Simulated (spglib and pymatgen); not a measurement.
**Si3(BiO3)4: a form to analyse**

```cif
data_Bi16O48Si12
_chemical_formula_sum 'Si12 Bi16 O48'
_space_group_name_H-M_alt 'I-43d'
_space_group_IT_number 220
_space_group_name_Hall 'I -4bd 2c 3'
_cell_length_a 10.26789
_cell_length_b 10.26789
_cell_length_c 10.26789
_cell_angle_alpha 90.000
_cell_angle_beta 90.000
_cell_angle_gamma 90.000
loop_
_atom_site_label
_atom_site_type_symbol
_atom_site_symmetry_multiplicity
_atom_site_Wyckoff_symbol
_atom_site_fract_x
_atom_site_fract_y
_atom_site_fract_z
_atom_site_occupancy
Si1 Si 12 a 0.00000 0.25000 0.37500 1
Bi1 Bi 16 c 0.08166 0.08166 0.08166 1
O1 O 48 e 0.13118 0.28820 0.06007 1
```

Problem. List the strongest reflections for Cu Kα radiation (λ = 1.54184 Å).

Solution. Simulated powder pattern, Cu Kα, λ = 1.54184 Å (kinematic, ideal powder, no thermal factors, no anomalous dispersion; the 30 strongest lines at most, above 1 %, up to 2θ = 90°):

```
2θ (°)  I/Imax (%)          hkl
------  ----------  -----------
21.20           91        (211)
24.52          7.8        (220)
27.47          100        (310)
32.63           88        (321)
34.95           11        (400)
41.24          2.4        (332)
43.16           51        (422)
45.02           58  (431)+(510)
51.93           16        (530)
55.14           37  (532)+(611)
56.70           15        (620)
58.23           23        (541)
61.22           16        (631)
62.69          6.6        (444)
64.13           18  (543)+(710)
66.97          9.1  (552)+(633)
68.37          4.4        (642)
69.75          3.0        (730)
72.48          9.2  (732)+(651)
73.83          1.6        (800)
75.17          8.8        (741)
77.83          6.4        (653)
79.15           18  (660)+(822)
80.46           17  (743)+(831)
83.07          7.8        (752)
84.37          2.0        (840)
85.67          2.8        (910)
88.26           13  (921)+(655)
89.55          3.2        (664)
```

Structure: Materials Project mp-23331, relaxed with DFT. Worked out with spglib and pymatgen to 0.01 Å.
